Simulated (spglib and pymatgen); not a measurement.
Ca(CuP)2: tetragonal, a = 4.0065 Å, b = 4.0065 Å, c = 9.6730 Å, α = 90.00°, β = 90.00°, γ = 90.00°.

### Question
Compute d for (001) and (3 -2 0) and their interplanar angle.

### Answer
d(001) = 9.673 Å, d(3 -2 0) = 1.111 Å, angle between normals 90.0°; both lie in the zone [230].

### Question
Give the spacings of the planes (101) and (221) and the angle between them.

### Answer
d(101) = 3.702 Å, d(221) = 1.402 Å, angle between normals 45.4°; both lie in the zone [-2 1 2].

### Question
Give the spacings of the planes (1 -2 3) and (-1 -1 3) and the angle between them.

### Answer
d(1 -2 3) = 1.566 Å, d(-1 -1 3) = 2.128 Å, angle between normals 58.1°; both lie in the zone [-1 -2 -1].

The structure is the DFT-relaxed one (GGA, GGA+U or r2SCAN) of Materials Project entry mp-7422. Worked out with spglib and pymatgen to 0.01 Å.
